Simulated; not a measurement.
# 1T-NiSeTe monolayer in a perpendicular field

Aim: how the 1T-NiSeTe monolayer screens a field along its normal, and what the field does to its bands. A positive field points along +c.

Program: an electronic-structure code. Level of theory: plane-wave DFT, PBE-D3(BJ), built-in PAW. Results are calculated unless marked as measured.

**1. The structure**

The cell holds 3 atoms: 1 Te, 1 Ni and 1 Se. Its edges and angles: a = 3.665 Å, b = 3.665 Å, c = 35.751 Å, α = 90.0°, β = 90.0°, γ = 120.0°. Vacuum lies along c.

**2. Relaxing the slab**

The starting cell is a guess, so the in-plane lattice and the atoms are relaxed first, with the slab cut off from its images along the normal.

Input file input.yaml:

```yaml
crystal:
  lattice:
    - [3.665, 0.0, 0.0]
    - [-1.8325, 3.1739831049, 0.0]
    - [0.0, 0.0, 35.750884165]
  atoms:
    - { symbol: Te, position: [0.6666666667, 0.3333333333, 0.4671213143] }
    - { symbol: Ni, position: [0.0, 0.0, 0.5051957145] }
    - { symbol: Se, position: [0.3333333333, 0.6666666667, 0.5328786857] }
  periodic: [true, true, false]
kpoints:
  mp_grid: { grid: [12, 12, 1] }
hamiltonian:
  xc: pbe
  dispersion: d3bj
scf:
  occupations: { method: fermi_dirac, width: 0.05 }
  convergence: { dr2_threshold: 1.0e-09 }
relax:
  f_tol: 0.004
  max_steps: 90
  cell: {}
output:
  write_potential: true
  write_density: true
  volumetric_format: npy
```

Started as:

```sh
$ dft run input.yaml --threads 2 --pin off --max-ram 3072MiB --backend cpu --events-out ev --progress --plain --runs-dir out
```

Numbers of over 12 decimals in the logs are rounded to 6 here.

Log:

```text
Warning: relax.cell: scf.convergence.dr2_threshold = 1e-9 eV is looser than the 1.96664130923e-10 eV advised for a relaxation that steers and ends on the stress (1e-10 eV for each atom of the cell: 3, times the square of relax.cell.stress_2d_tol = 0.05 N/m over 12.4 Å (the atoms' height at the walk's start and 5 Å past either face), 4.048e-2 GPa, over a crystal's default 0.05). What an SCF threshold leaves in a stress goes as its square root, and in the free energy as the threshold itself, and one threshold admits the most on a small cell: [figures from the program's tests cut] Set scf.convergence.dr2_threshold to 1.96664130923e-10 eV or tighter. [rest of the remark cut]
Engine: dft, aarch64-unknown-linux-gnu
Pseudopotentials: kind: paw
Pseudopotential: Te, paw, valence charge 16, recommended cutoff 420 eV (normal), Te.paw
Pseudopotential: Ni, paw, valence charge 18, recommended cutoff 420 eV (normal), Ni.paw
Pseudopotential: Se, paw, valence charge 16, recommended cutoff 420 eV (normal), Se.paw
Functional definition: PBE
  parameter kappa = 0.804
  parameter beta = 0.066725
  exchange = pbe_x(kappa = kappa, mu = beta*pi^2/3)
  correlation = pbe_c(beta = beta)
Crystal: 3 atoms, lattice volume = 415.877 Å³
Basis set: ecut = 420 eV, 8099 PW (Γ), exchange–correlation on 50×50×480 points (8 copies of the dense FFT grid, shifted against one another)
Bands: 30, of which v1, the nominal top of the filled ones, is band 25 counted from 1 (24 counted from 0)
Symmetry: 6 space group operations
Space group: P3m1 (ITA 156), of the structure as read, at distance tolerance 7.5e-5 Å
k-points: 19 of 144 (time reversal used)
Non-local potential: Te, projectors of the file, l = 0: 2, l = 1: 2, l = 2: 2, l = 3: 2
Non-local potential: Ni, projectors of the file, l = 0: 3, l = 1: 2, l = 2: 3, l = 3: 1
Non-local potential: Se, projectors of the file, l = 0: 2, l = 1: 2, l = 2: 3, l = 3: 1
PAW form: soft (Blöchl's): semilocal exchange-correlation on the pseudo side does not see the compensation charge
PAW one-centre angular grid: Te, 590 points (default); XC on 64 Gauss nodes
PAW one-centre angular grid: Ni, 590 points (default); XC on 64 Gauss nodes
PAW one-centre angular grid: Se, 590 points (default); XC on 64 Gauss nodes
Initial density: superposition of atomic densities (neutral atoms: chi_scale 0, normalization atom), corrected by the library's trained network
Initial wavefunctions: pseudopotential atomic-orbital guess
Functional: x = pbe(κ = 0.804, μ = 0.219515), c = pbe(β = 0.066725)
SCF iter   1: F=—  HF=-18289.977667 eV  |F-HF|=—  |Δ(HF+E_count)|=         —  Δρ=1.71e-3  dr2=1.05e-2  ethr=1.77e-3  ⟨swp⟩=14.9  Hψ=3992  notcnv=0
preconditioner: auto → LDOS  [metal: Δε(μ)=0.039 eV  Ē_g=8.376 eV  σ=0.050 eV  W_gap=0.19  n_scr=20 (ndim 8)  ℏωp=8.5 eV  f_vac=0.821  D(μ)=1.94/eV (n_scr^D=10)  β→1.0]
SCF iter   2: F=—  HF=-18289.971064 eV  |F-HF|=—  |Δ(HF+E_count)|=   6.60e-3  Δρ=1.19e-3  dr2=4.52e-3  ethr=2.10e-5  ⟨swp⟩=4.7  Hψ=1866  notcnv=0  defer=1
SCF iter   3: F=—  HF=-18289.971103 eV  |F-HF|=—  |Δ(HF+E_count)|=   3.91e-5  Δρ=6.96e-4  dr2=1.41e-3  ethr=9.03e-6  ⟨swp⟩=3.6  Hψ=1223  notcnv=0  defer=1
SCF iter   4: F=—  HF=-18289.971005 eV  |F-HF|=—  |Δ(HF+E_count)|=   9.79e-5  Δρ=1.41e-4  dr2=9.68e-5  ethr=2.82e-6  ⟨swp⟩=2.4  Hψ=790  notcnv=0  defer=1
SCF iter   5: F=—  HF=-18289.970979 eV  |F-HF|=—  |Δ(HF+E_count)|=   2.59e-5  Δρ=8.98e-5  dr2=2.24e-5  ethr=1.94e-7  ⟨swp⟩=2.9  Hψ=938  notcnv=0  defer=1
SCF iter   6: F=—  HF=-18289.970977 eV  |F-HF|=—  |Δ(HF+E_count)|=   2.22e-6  Δρ=1.24e-5  dr2=5.39e-7  ethr=4.48e-8  ⟨swp⟩=2.7  Hψ=874  notcnv=0  defer=1
SCF iter   7: F=—  HF=-18289.971008 eV  |F-HF|=—  |Δ(HF+E_count)|=   3.14e-5  Δρ=5.22e-6  dr2=1.02e-7  ethr=1.08e-9  ⟨swp⟩=3.1  Hψ=1213  notcnv=0  defer=1
SCF iter   8: F=—  HF=-18289.971008 eV  |F-HF|=—  |Δ(HF+E_count)|=   6.42e-8  Δρ=1.64e-6  dr2=8.66e-9  ethr=2.05e-10  ⟨swp⟩=2.4  Hψ=860  notcnv=0  defer=1
SCF iter   9: F=—  HF=-18289.971008 eV  |F-HF|=—  |Δ(HF+E_count)|=   7.30e-8  Δρ=4.95e-7  dr2=1.02e-9  ethr=1.73e-11  ⟨swp⟩=3.5  Hψ=1105  notcnv=0  defer=1
SCF iter  10: F=-18289.971008 eV  HF=-18289.971008 eV  |F-HF|=1.73e-9  |Δ(HF+E_count)|=   2.89e-8  Δρ=3.15e-7  dr2=3.13e-10  ethr=2.00e-12  ⟨swp⟩=11.2  Hψ=3971  notcnv=0
SCF 1 converged in 10 iterations: F = -18289.971008 eV  dr2 = 3.13e-10
  greatest PAW one-centre occupation: 1.000 electrons in one spin orbital (limit 2), on the Ni atom at site 1 (counted from 0), in its partial waves of l = 1
relax step   1: F+E_penalty+E_count = -18289.97100829 eV  Δ(F+E_penalty+E_count) = +0.000e0 eV  max|allowed force component| = 1.617e0 eV/Å  Δτ_max = 0.0000 Å  P = +2.515 N/m  Ω = 415.877 Å³  fix = [c, alpha, beta]  reactions: c +0.000 N/m  (10 SCF iters, accepted)
Crystal: 3 atoms, lattice volume = 405.668 Å³
Basis set: ecut = 420 eV, 7811 PW (Γ), exchange–correlation on 50×50×480 points (8 copies of the dense FFT grid, shifted against one another)
Initial density: handed on by an earlier stage of this run
Initial wavefunctions: those handed on with the density
iter 1 solved again at ethr=1.48e-4 eV; its pass at ethr=3.10e-3 eV (dr2=7.42e-2 eV) is discarded
SCF iter   1: F=—  HF=-18290.156543 eV  |F-HF|=—  |Δ(HF+E_count)|=         —  Δρ=5.97e-3  dr2=7.51e-2  ethr=1.48e-4  ⟨swp⟩=3.0  Hψ=4008  notcnv=0
preconditioner: auto → LDOS  [metal: Δε(μ)=0.027 eV  Ē_g=8.078 eV  σ=0.050 eV  W_gap=0.13  n_scr=20 (ndim 8)  ℏωp=8.6 eV  f_vac=0.810  D(μ)=1.90/eV (n_scr^D=10)  β→1.0]
SCF iter   2: F=—  HF=-18290.150140 eV  |F-HF|=—  |Δ(HF+E_count)|=   6.40e-3  Δρ=1.99e-3  dr2=1.27e-2  ethr=1.48e-4  ⟨swp⟩=4.4  Hψ=1396  notcnv=0
SCF iter   3: F=—  HF=-18290.151817 eV  |F-HF|=—  |Δ(HF+E_count)|=   1.68e-3  Δρ=1.54e-3  dr2=7.17e-3  ethr=2.53e-5  ⟨swp⟩=3.9  Hψ=1532  notcnv=0
SCF iter   4: F=—  HF=-18290.150713 eV  |F-HF|=—  |Δ(HF+E_count)|=   1.10e-3  Δρ=3.82e-4  dr2=5.65e-4  ethr=1.43e-5  ⟨swp⟩=2.9  Hψ=1034  notcnv=0
SCF iter   5: F=—  HF=-18290.150666 eV  |F-HF|=—  |Δ(HF+E_count)|=   4.64e-5  Δρ=1.13e-4  dr2=3.76e-5  ethr=1.13e-6  ⟨swp⟩=2.7  Hψ=1185  notcnv=0
SCF iter   6: F=—  HF=-18290.150635 eV  |F-HF|=—  |Δ(HF+E_count)|=   3.10e-5  Δρ=2.31e-5  dr2=3.01e-6  ethr=7.52e-8  ⟨swp⟩=2.2  Hψ=786  notcnv=0
SCF iter   7: F=—  HF=-18290.150664 eV  |F-HF|=—  |Δ(HF+E_count)|=   2.90e-5  Δρ=7.65e-6  dr2=2.90e-7  ethr=6.02e-9  ⟨swp⟩=3.5  Hψ=1117  notcnv=0
SCF iter   8: F=—  HF=-18290.150665 eV  |F-HF|=—  |Δ(HF+E_count)|=   2.65e-7  Δρ=1.97e-6  dr2=3.04e-8  ethr=5.81e-10  ⟨swp⟩=2.4  Hψ=1074  notcnv=0  defer=1
[...]
SCF iter   6: F=—  HF=-18290.161286 eV  |F-HF|=—  |Δ(HF+E_count)|=   3.01e-5  Δρ=8.94e-6  dr2=4.47e-7  ethr=1.88e-9  ⟨swp⟩=3.2  Hψ=1079  notcnv=0
SCF iter   7: F=—  HF=-18290.161286 eV  |F-HF|=—  |Δ(HF+E_count)|=   1.31e-7  Δρ=4.92e-6  dr2=6.75e-8  ethr=8.94e-10  ⟨swp⟩=2.3  Hψ=843  notcnv=0
SCF iter   8: F=—  HF=-18290.161286 eV  |F-HF|=—  |Δ(HF+E_count)|=   1.55e-7  Δρ=5.15e-7  dr2=1.09e-9  ethr=1.35e-10  ⟨swp⟩=2.9  Hψ=1010  notcnv=0
SCF iter   9: F=-18290.161286 eV  HF=-18290.161286 eV  |F-HF|=5.25e-9  |Δ(HF+E_count)|=   1.43e-9  Δρ=2.66e-7  dr2=2.17e-10  ethr=2.00e-12  ⟨swp⟩=11.1  Hψ=4048  notcnv=0
SCF 3 converged in 9 iterations: F = -18290.161286 eV  dr2 = 2.17e-10
relax step   3: F+E_penalty+E_count = -18290.16128624 eV  Δ(F+E_penalty+E_count) = -1.062e-2 eV  max|allowed force component| = 1.330e-1 eV/Å  Δτ_max = 0.0133 Å  P = -0.412 N/m  Ω = 401.776 Å³  energy of the carried Pulay correction = +4.050e-4 eV  fix = [c, alpha, beta]  reactions: c -0.000 N/m  (9 SCF iters, accepted)
[...]
relax step   4: F+E_penalty+E_count = -18290.16310920 eV  Δ(F+E_penalty+E_count) = -1.823e-3 eV  max|allowed force component| = 8.068e-3 eV/Å  Δτ_max = 0.0086 Å  P = +0.038 N/m  Ω = 399.453 Å³  energy of the carried Pulay correction = +4.731e-4 eV  fix = [c, alpha, beta]  reactions: c +0.000 N/m  (8 SCF iters, accepted)
[...]
relax step   5: F+E_penalty+E_count = -18290.16311270 eV  Δ(F+E_penalty+E_count) = -3.495e-6 eV  max|allowed force component| = 1.942e-3 eV/Å  Δτ_max = 0.0004 Å  P = +0.005 N/m  Ω = 399.640 Å³  energy of the carried Pulay correction = +4.676e-4 eV  fix = [c, alpha, beta]  reactions: c +0.000 N/m  (6 SCF iters, accepted)
Initial wavefunctions: pseudopotential atomic-orbital guess (no wavefunctions were taken with the density)
iter 1 solved again at ethr=1.49e-6 eV; its pass at ethr=3.10e-3 eV (dr2=7.43e-4 eV) is discarded
SCF iter   1: F=—  HF=-18290.162654 eV  |F-HF|=—  |Δ(HF+E_count)|=         —  Δρ=1.56e-5  dr2=2.15e-7  ethr=1.49e-6  ⟨swp⟩=5.5  Hψ=5883  notcnv=0
eigensolver tolerance schedule: the retry pair's looser diagonalisation over-reported the residual by 3450.43 of it (diagonalisation noise at an unbounded share of the residual, at the tolerance the schedule requests for it); recorded, not acted on — ethr = c·dr2/N_el stays at c = 1.0e-1
preconditioner: auto → LDOS  [metal: Δε(μ)=0.042 eV  Ē_g=8.198 eV  σ=0.050 eV  W_gap=0.21  n_scr=20 (ndim 8)  ℏωp=8.7 eV  f_vac=0.812  D(μ)=1.88/eV (n_scr^D=10)  β→1.0]
SCF iter   2: F=—  HF=-18290.162658 eV  |F-HF|=—  |Δ(HF+E_count)|=   4.03e-6  Δρ=9.36e-5  dr2=2.50e-5  ethr=4.30e-10  ⟨swp⟩=5.2  Hψ=1974  notcnv=0
SCF iter   3: F=—  HF=-18290.162652 eV  |F-HF|=—  |Δ(HF+E_count)|=   5.73e-6  Δρ=2.27e-5  dr2=2.22e-6  ethr=4.30e-10  ⟨swp⟩=3.3  Hψ=1234  notcnv=0
SCF iter   4: F=—  HF=-18290.162655 eV  |F-HF|=—  |Δ(HF+E_count)|=   3.09e-6  Δρ=2.39e-5  dr2=1.53e-6  ethr=4.30e-10  ⟨swp⟩=3.0  Hψ=1259  notcnv=0
SCF iter   5: F=—  HF=-18290.162655 eV  |F-HF|=—  |Δ(HF+E_count)|=   1.35e-7  Δρ=1.92e-6  dr2=1.91e-8  ethr=4.30e-10  ⟨swp⟩=3.0  Hψ=1256  notcnv=0
iter 6 met the thresholds in force, and the SCF goes on: an eigenvalue changes by 8.49 meV, over its tolerance of 1.09 meV (output.eigenvalues, Limitations)
SCF iter   6: F=-18290.162655 eV  HF=-18290.162655 eV  |F-HF|=1.03e-7  |Δ(HF+E_count)|=   4.20e-7  Δρ=3.68e-7  dr2=4.55e-10  ethr=2.00e-12  ⟨swp⟩=15.5  Hψ=5345  notcnv=0
iter 7 met the thresholds in force, and the SCF goes on: an eigenvalue changes by 2.43 meV, over its tolerance of 1.05 meV (output.eigenvalues, Limitations)
SCF iter   7: F=-18290.162655 eV  HF=-18290.162655 eV  |F-HF|=1.32e-9  |Δ(HF+E_count)|=   1.02e-7  Δρ=1.20e-7  dr2=1.18e-10  ethr=1.00e-12  ⟨swp⟩=10.9  Hψ=4055  notcnv=0
Mixer restart at iter 7: flushing history
SCF iter   8: F=-18290.162655 eV  HF=-18290.162655 eV  |F-HF|=1.64e-8  |Δ(HF+E_count)|=   2.63e-9  Δρ=1.24e-6  dr2=1.66e-8  ethr=1.00e-12  ⟨swp⟩=2.1  Hψ=882  notcnv=0  κ⁻¹=1.0e0(r=1)
SCF iter   9: F=-18290.162655 eV  HF=-18290.162655 eV  |F-HF|=2.15e-10  |Δ(HF+E_count)|=   1.11e-9  Δρ=9.52e-8  dr2=9.99e-11  ethr=1.00e-12  ⟨swp⟩=9.9  Hψ=4383  notcnv=0
SCF 6 converged in 9 iterations: F = -18290.162655 eV  dr2 = 9.99e-11
relax step   6: F+E_penalty+E_count = -18290.16265533 eV  Δ(F+E_penalty+E_count) = +4.574e-4 eV  max|allowed force component| = 2.016e-3 eV/Å  Δτ_max = 0.0000 Å  P = +0.006 N/m  Ω = 399.640 Å³  fix = [c, alpha, beta]  reactions: c +0.000 N/m  stress off target by 6.02e-3 N/m on what of the cell is left free  SCF on the basis re-selected at this cell (its energy is not comparable with the rows above)  (9 SCF iters)
basis re-selected at this cell: Δ(F+E_penalty+E_count) = +4.574e-4 eV, ΔP = +0.001 N/m vs the last step (what re-selecting the basis moved, of the pressure what is left beyond the Pulay correction that the steps carried, after the strain that the cell walked since its last selection, with what the two solves' SCF thresholds leave and, on support functions, any second-order correction that the steps lacked; it is no m [...]
SCF converged after 9 iterations
an eigenvalue changed by more than its tolerance at an iteration that met the thresholds in force, so the SCF went on 2 times, its first undamped step at iteration 7: the last check found none over its tolerance
Free energy (F): -18290.162655 eV
Harris-Foulkes:  -18290.162655 eV  (|F-HF|=2.15e-10)
Internal energy: -18290.148080 eV  (E = F + TS)
E sigma→0 (E₀):  -18290.155367 eV
Entropy (-TS):   -0.014576 eV (-4.859 meV/atom)
Fermi energy:    -4.773761 eV
--- Per-component energies (eV) ---
  E_band       = -1784.326950
  E_kinetic    = 581.954599
  E_local      = -161369.850958  (includes V_loc(G=0)·N_el)
  E_nonlocal   = -269.644859
  E_hartree    = 80136.341355
  E_xc         = -313.114593
  E_vxc        = -311.428551  (∫ρ·V_xc dr)
  E_paw        = -8204.370608  (= ΣΔE_a)
  E_vpaw       = -688.038847  (= ΣTr[D̂ρ^β])
  E_aug_tail   = -0.000231  (compensation charges beyond the density's cutoff)
  E_ewald      = 71149.421305
  E_disp       = -0.884090  (pairwise vdW)
  E_smearing   = -0.014576  (= −TS)
  E_closure    = -0.000000  (closes the sum)
  Σ components = -18290.162655   (vs F -18290.162655, Δ=0.00e0)
--- Forces (eV/Å), atoms counted from 1 ---
  atom   1  Te    -0.00000000     0.00000000     0.00102414
  atom   2  Ni    -0.00000000    -0.00000000    -0.00201686
  atom   3  Se    -0.00000000    -0.00000000     0.00098950
  max |Σ_I F_I| component: 3.22e-6 eV/Å
--- 2D stress c σ (N/m, compression-positive) ---
        0.006019      -0.000000       0.000000
        0.000000       0.006019      -0.000000
        0.000000      -0.000000       0.000000
  P = ½ c Tr σ = 0.0060 N/m
--- Band table (eV; the first three rows and the last of 19) ---
  k-point 0: bands = [... 21 lower, -6.7017, -5.5969, -4.3828, -4.3828, -2.8310, -2.8310, -1.0670, -0.1965, ... 1 higher]
  k-point 1: bands = [... 21 lower, -6.7118, -5.5250, -4.8267, -4.5265, -3.3499, -2.9032, -0.9249, -0.0616, ... 1 higher]
  k-point 2: bands = [... 21 lower, -6.8078, -5.7334, -5.2217, -4.9119, -4.2676, -3.0495, -0.5920, 0.2521, ... 1 higher]
  k-point 18: bands = [... 21 lower, -7.7085, -6.9430, -6.4750, -6.3132, -4.7659, -4.0058, 0.0914, 1.6491, ... 1 higher]
  the weakly bound empty levels are not read free of the cell's end (no_gap_told)
--- Relaxed structure (5 steps of the walk, 5 accepted, 1 SCFs on fresh bases) ---
  F+E_penalty+E_count = -18290.16265533 eV   max|allowed force component| = 2.016e-3 eV/Å   (the final SCF, on the basis selected at the relaxed cell)
  cell:  # Å, volume = 399.6404 Å³
    - [3.592742, 0, 0]
    - [-1.796371, 3.111405, 0]
    - [0, 0, 35.750884165]
  atoms:
    - { symbol: Te, position: [0.666667, 0.333333, 0.463224] }
    - { symbol: Ni, position: [-1.9266846280799224e-18, -5.504813223085477e-19, 0.503875] }
    - { symbol: Se, position: [0.333333, 0.666667, 0.538096] }
```

Wall time 81 s (2 threads of Arm Neoverse V1, shared host); peak memory 0.69 GiB.

This run has no spin polarisation, although Ni can carry a moment.

The steps of the relaxation:

```tsv
step	energy less that of the first step (eV)	largest force component (eV/Å)	volume (Å³)
1	0.0000	1.6167	415.88
2	-0.1797	0.3355	405.67
3	-0.1903	0.1330	401.78
4	-0.1921	0.0081	399.45
5	-0.1921	0.0019	399.64
6*	-0.1916	0.0020	399.64
```

Relaxation steps marked * repeat the geometry before them on a plane-wave basis chosen anew for their cell, so energy and pressure can jump there.

The run keeps the 6 symmetry operations that it works with, so distortions that break them were not tested.

```tsv
cell as run	before	after	change
a (Å)	3.665	3.593	-2.0 %
b (Å)	3.665	3.593	-2.0 %
```

The atoms that moved most (Å, along periodic axes as changes of fractional coordinates times the final cell, across vacuum about the mean position):

```tsv
atom	dx	dy	dz	length
Se3	0.000	0.000	0.187	0.187
Te1	0.000	0.000	-0.139	0.139
Ni2	0.000	0.000	-0.047	0.047
```

Final coordinates:

```xyz
3
Lattice="3.5927 0.0000 0.0000 -1.7964 3.1114 0.0000 0.0000 0.0000 35.7509" Properties=species:S:1:pos:R:3
Te    1.7964    1.0371   16.5607
Ni    0.0000    0.0000   18.0140
Se    0.0000    2.0743   19.2374
```

This step gave:

- energy at zero smearing: -18290.1554 eV

The lattice constant a goes from 3.665 to 3.593 Å.

(Continued in part 2 of 2.)

[Logs are printed without paths, hosts, clocks, repeated set-up lines and the standing remarks that a program may print on its own settings, such as how far it seeks lower states.]

[Hosts, paths, dates, database ids (printed as entryN), source tags and the programs' standing remarks are cut or masked in the printed files.]

[Maps of the electrostatic potential energy from the program leave out the sawtooth potential of an applied field or a dipole correction, so their vacuum need not be flat; planar profiles and work functions include it.]
